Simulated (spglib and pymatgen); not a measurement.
Space group P6₃mc (No. 186); a = b = 6.400 Å, c = 10.421 Å, α = β = 90.00°, γ = 120.00°

```csv
atom,site,symmetry,x,y,z
Ba,2b,3m.,0.6667,0.3333,0.4835
Y,2b,3m.,0.3333,0.6667,0.3798
Co,2a,3m.,0.0000,0.0000,0.4464
Co,6c,.m.,0.3383,0.1691,0.1905
O,6c,.m.,0.5085,0.0170,0.2620
O,6c,.m.,0.3343,0.1672,0.0063
O,2a,3m.,0.0000,0.0000,0.2480
```

Task: Describe the stacking of atomic layers parallel to (110) and the surface mesh of an ideal cut.

Result: Surface mesh 10.421 Å × 11.085 Å, angle 90.0°, area 115.52 Å². The stacking repeats (up to a lateral shift) every 3.200 Å. Layers (atoms within 0.1 Å grouped), per mesh:

```json
[
 {"layer": "1", "height (Å)": "0.08", "atoms": "O8 Co4", "gap to next (Å)": "1.60"},
 {"layer": "2", "height (Å)": "1.68", "atoms": "Ba2 Co4 O6 Y2", "gap to next (Å)": "1.60"}
]
```

The structure is the DFT-relaxed one (GGA, GGA+U or r2SCAN) of Materials Project entry mp-19151. Worked out with spglib and pymatgen to 0.01 Å.
